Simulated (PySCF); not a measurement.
Gas-phase reaction: 2 MoOF₄ + 3 F₂ ⇌ 2 MoF₆ + 2 FO

Method: PySCF energies plus ideal-gas RRHO corrections (1 bar). † marks an energy on the PBE0/def2-TZVP geometry and frequencies; other levels use their own. CCSD(T) freezes the core. Open shells (unrestricted): FO (multiplicity 2); the rest are closed-shell singlets. Spin-orbit splitting is ignored; it lowers the true energy and changes the entropy of FO. Mo: scalar-relativistic def2 core potential, no spin-orbit coupling. CCSD(T) isn't extrapolated to the basis-set limit. Warning, large T1 diagnostic: MoF₆, MoOF₄ (CCSD(T)/def2-SVP†).

CCSD(T)/def2-SVP† gives ΔH°(298 K) = -264 kJ.

Q: What do PBE/def2-SVP, HF/def2-TZVP†, PBE0/def2-SVP† give?

A: PBE/def2-SVP: -415 kJ; HF/def2-TZVP†: -499 kJ; PBE0/def2-SVP†: -403 kJ. For scale, ΔH°(298 K) is -264 kJ at this level, -348 kJ at ωB97M-V/def2-TZVP†, and runs from -499 to -180 kJ over the 17 levels computed.
